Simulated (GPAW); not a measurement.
Consider BeNi (Pm-3m).

```xyz
2
Lattice="2.5870 0.0000 0.0000 0.0000 2.5870 0.0000 0.0000 0.0000 2.5870" Properties=species:S:1:pos:R:3 pbc="T T T"
Ni    1.2935    1.2935    1.2935
Be    0.0000    0.0000    0.0000
```

Absorber: atom 2, with 8 Ni at 2.24 Å and 6 Be at 2.59 Å (cube and octahedron, as in bcc, site symmetry m-3m). Method: GPAW, LDA, excited-electron core hole (neutral cell), 32-atom cell with 7.3 Å between holes, 4×4×4 k points, dipole transitions, Gaussian full width 0.9 eV up to 4 eV, rising linearly to 3.5 eV at 25 eV.

**Question.** What does the Be K edge look like?

Main maxima up to 24 eV above the zero (height): 0.6 eV (0.85), 2.2 eV (0.92), 3.9 eV (0.78), 5.8 eV (2.86) and 18.4 eV (0.87). A K edge sees empty p states on the absorber. The total-energy difference is 109.30 eV. The tabulated edge of the element is 111.5 eV. The functional leaves an error in such absolute values: in the free atom LDA prices this hole 1.6 eV below PBE (computed apart), and PBE is itself good to a few eV.

The Be K spectrum (energy from the lowest empty level; intensity scaled to a mean of 1 over the first 20 eV):

```
E (eV)  intensity
  -2.0       0.00
  -1.0       0.00
   0.0       0.51
   1.0       0.74
   2.0       0.89
   3.0       0.50
   4.0       0.76
   5.0       1.50
   6.0       2.80
   7.0       1.72
   8.0       1.66
   9.0       1.37
  10.0       1.42
  11.0       0.99
  12.0       0.40
  13.0       0.32
  14.0       0.49
  15.0       0.54
  16.0       0.61
  17.0       0.77
  18.0       0.86
  19.0       0.86
  20.0       0.79
  21.0       0.67
  22.0       0.57
  23.0       0.54
  24.0       0.54
  25.0       0.53
  26.0       0.53
  27.0       0.53
  28.0       0.55
  29.0       0.59
  30.0       0.63
  31.0       0.68
  32.0       0.71
```

The hole lies in one spin channel, while the script sums the empty states of both and takes the lower zero; where the two channels are split, this blurs and shifts the curve. The starting moments shrank to 0.00 μB or less, so this is hardly a magnetic state. The mesh is coarse (0.30 Å⁻¹ between points), so small maxima may be mesh ripples. Lifetime broadening is put in by hand, and intensities beyond about 20 eV depend on it and on the partial waves; weight that the partial waves miss at high energy is lost. The structure is a computed Materials Project entry and may be a hypothetical form.

Wall times in the study that this comes from, which may hold more runs than are used here (GPAW, LDA, spin-polarised, BeNi, cutoff 430 eV), all on 4 MPI ranks of Intel Xeon Platinum 8488C (Sapphire Rapids), shared host:

| run | atoms | k-mesh | spectrum's k-mesh | empty bands | core hole | wall time |
| --- | --- | --- | --- | --- | --- | --- |
| SCF | 2 | 9×9×9 | – | – | – | 6.8 s |
| core-level spectrum | 32 | 3×3×3 | 4×4×4 | 247 | XCH | 5.8 min |

[Banner, clock and machine lines of the logs are left out without a mark of their own.]

[Logs are printed without paths, hosts, clocks, repeated set-up lines and the standing remarks that a program may print on its own settings, such as how far it seeks lower states.]

[Hosts, paths, dates, database ids (printed as entryN), source tags and the programs' standing remarks are cut or masked in the printed files.]

[Lists of maxima count a maximum above −3 eV only where it reaches 4 % of the highest in the window and stands out from its surroundings by 2 % of it (1.5 % where it reaches 55 %); shoulders and weaker maxima are passed over, and of the rest the first, up to two pre-edge ones and the few strongest are named.]
